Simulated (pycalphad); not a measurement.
Computed with pycalphad from the COST 507 light-alloy database (1999), at 1 atm. These are 1990s assessments: newer ones move some temperatures and phases. Phase fractions are per mole of atoms. Diffusion is slow at the low end, where real alloys seldom reach equilibrium.

Q: Give the equilibrium state of Cu-1.07Mg (at.%) at 1300 K.

A: 
```
T = 1300.00 K, P = 101325 Pa, N = 1 mol of atoms
G = -67880 J/mol, H = 29159 J/mol, S = 74.65 J/(mol K)  (SER reference)
chemical potentials (J/mol): Cu -67112, Mg -138891
phase             fraction      x(Cu)      x(Mg)
FCC_A1              0.8528     0.9953     0.0047
LIQUID              0.1472     0.9546     0.0454
```

Q: Give the equilibrium state of Cu-1.07Mg (at.%) at 420 K.

A: 
```
T = 420.00 K, P = 101325 Pa, N = 1 mol of atoms
G = -14863 J/mol, H = 2808 J/mol, S = 42.07 J/(mol K)  (SER reference)
chemical potentials (J/mol): Cu -14500, Mg -48428
phase             fraction      x(Cu)      x(Mg)
FCC_A1              0.9909     0.9923     0.0077
LAVES_C15           0.0091     0.6673     0.3327
```

Database names, with the compositions (at.%) that they take in these runs: LAVES_C15: Cu 67 Mg 33. FCC_A1 is fcc.
